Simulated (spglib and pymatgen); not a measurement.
Consider the following.

```
LaCeAl2O6
1.0
    2.69619     1.55665     4.39312
   -2.69619     1.55665     4.39312
    0.00000    -3.11329     4.39312
La Ce Al O
1 1 2 6
Cartesian
  2.69619   1.55665   4.39312
  0.00000   0.00000   6.58968
  0.00000   0.00000   9.88378
  0.00000   0.00000   3.29559
 -1.27566  -2.20951   6.58968
  2.55132   0.00000   6.58968
 -1.27566   2.20951   6.58968
  0.13885   1.55665   4.39312
  1.27867   0.89857   8.78625
 -1.41752   0.65807   8.78625
```

Q: Determine the space group and list the independent atoms.

A: Trigonal, point group 32, Pearson symbol hR10; the primitive cell holds 10 atoms. Sites, in one of the equivalent choices of origin:

Space group R32, hexagonal axes (No. 155); a = 5.3924 Å, b = 5.3924 Å, c = 13.1794 Å, α = 90.00°, β = 90.00°, γ = 120.00°

| atom | site | symmetry | x | y | z |
|---|---|---|---|---|---|
| La | 3a | 32 | 0.0000 | 0.0000 | 0.0000 |
| Ce | 3b | 32 | 0.0000 | 0.0000 | 0.5000 |
| Al | 6c | 3. | 0.0000 | 0.0000 | 0.2501 |
| O | 9e | .2 | 0.5269 | 0.5269 | 0.5000 |
| O | 9d | .2 | 0.0000 | 0.5257 | 0.0000 |

Coordinates from mp-1225482 of the Materials Project (computed, not measured). Worked out with spglib and pymatgen to 0.01 Å.
